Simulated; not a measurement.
Worked example: self-consistent single point of a (001) slab of CsHgCl3 (parent structure as set up here; 10 atoms in the cell).

Computed with PBE (plane waves, PAW).

```
CELL_PARAMETERS angstrom
      5.20343     0.00000     0.00000
      0.00000     5.20343     0.00000
      0.00000     0.00000    17.80520
ATOMIC_POSITIONS crystal
  Cs 0.00000 0.00000 0.42694
  Cs 0.00000 0.00000 0.71918
  Hg 0.50000 0.50000 0.28082
  Hg 0.50000 0.50000 0.57306
  Cl 0.00000 0.50000 0.28082
  Cl 0.50000 0.50000 0.42694
  Cl 0.50000 0.00000 0.28082
  Cl 0.00000 0.50000 0.57306
  Cl 0.50000 0.50000 0.71918
  Cl 0.50000 0.00000 0.57306
```

Reference input (self-consistent single point, DFT, PBE, plane waves, default PAW files): basis.ecutwfc = 420 eV; kpoints.mp_grid.grid = 5 5 1; hamiltonian.xc = pbe; hamiltonian.pseudopotentials = {kind: paw} (the program's default PAW files); scf.occupations.method = cold; scf.occupations.width = 0.272 eV; efield.axis = 3; efield.dipole_correction = true. This run's input differs from it in these lines:

Input for the program:
```diff
@@ -20,3 +20,3 @@
 kpoints:
-  mp_grid: { grid: [5, 5, 1] }
+  mp_grid: { grid: [4, 4, 1] }
 hamiltonian:
```

Output (repeated stretches shortened):

```
SCF iter   1: F=—  HF=-45456.472014 eV  |F-HF|=—  |Δ(HF+E_count)|=         —  Δρ=1.74e-3  dr2=2.61e-2  ethr=1.77e-3  p=0.340 e·Å  D=1.28e-1 V/Å  ΔV_dip=-2.27 eV  dr2_dipole=9.50e-3  V_vac-E_F(+/−)=3.99/6.26 eV  ⟨swp⟩=9.8  Hψ=1684  notcnv=0
all-band conjugate gradients solve this SCF's bands
efield: sawtooth ramp at fractional position 0.9500 (placed from the atoms, in the widest stretch of the axis that holds none …
   [... lines left out ...]
WARN: efield: at this solve's end the planar-averaged density reaches 1.00e-4 e/Å³ inside the ramp window [0.8938, 0.1062] (bound 1e-5 e/Å³) …
SCF 1 converged in 8 iterations: F = -45456.466121 eV  dr2 = 1.54e-8
Stability not checked (fill_not_monotonic)
Free energy (F): -45456.466121 eV
Internal energy: -45456.494945 eV  (E = F + TS)
E sigma→0 (E₀):  -45456.475729 eV
Entropy (-TS):   0.028824 eV (2.882 meV/atom)
Fermi energy:    0.808253 eV
Dipole field:    D = 0.109467 V/Å  (p = 0.291641 e·Å, saw-weighted, corrected)
Work function:   Φ+ = 4.3070 eV   Φ− = 6.2562 eV
Levels:          The Fermi level and band energies are counted from a zero that moves with the ramp; work functions are not
   [... lines left out ...]
  atom   4  Hg     0.00000000     0.00000000     0.14596568
  atom   5  Cl    -0.00000000     0.00000000    -0.23123690
  atom   6  Cl    -0.00000000     0.00000000     0.19474441
  atom   7  Cl     0.00000000     0.00000000    -0.23123690
  atom   8  Cl     0.00000000     0.00000000     0.04431008
  atom   9  Cl     0.00000000     0.00000000     0.69643690
  atom  10  Cl    -0.00000000     0.00000000     0.04431008
```

The run converged in 8 iterations. Against the reference run the free energy goes down by 5.3 meV/atom and the largest force moves little (0.693 to 0.696 eV/Å).

The starting cell was generated: these elements placed on a structure prototype, without a prior relaxation; it need not be a known phase or ordering of this composition. The slab is cut from that crystal, and its faces are unrelaxed. Spin polarisation is off, though cut faces can carry moments; the slab shows no gap.
